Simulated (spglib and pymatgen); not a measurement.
Space group P6₃ (No. 173); a = 7.5096 Å, b = 7.5096 Å, c = 12.6411 Å, α = 90.00°, β = 90.00°, γ = 120.00°

```csv
atom,site,symmetry,x,y,z
Cs,2b,3..,0.6667,0.3333,0.2290
Cs,2b,3..,0.3333,0.6667,0.0969
Te,2a,3..,0.0000,0.0000,0.1622
Mo,6c,1,0.1403,0.3381,0.3955
O,6c,1,0.0891,0.5451,0.3584
O,6c,1,0.2494,0.1238,0.4058
O,6c,1,0.1428,0.2599,0.2321
O,6c,1,0.3872,0.1860,0.0307
```

Primitive lattice vectors (Å):
```
 7.5096   0.0000   0.0000
-3.7548   6.5035   0.0000
 0.0000   0.0000  12.6411
```

### Question
Compute the reciprocal basis b1, b2, b3 (a_i·b_j = 2π δ_ij).

### Answer
rows in 1/Å:
```
0.8367  0.4831  0.0000
0.0000  0.9661  0.0000
0.0000  0.0000  0.4970
```

Zone volume 0.4018 Å⁻³.

### Question
Reduce the Γ-centred 4×4×2 Monkhorst–Pack mesh by symmetry and time reversal: how many points are left?

### Answer
8 of 32.

The structure is the DFT-relaxed one (GGA, GGA+U or r2SCAN) of Materials Project entry mp-562767. (spglib and pymatgen; tolerance 0.01 Å.)
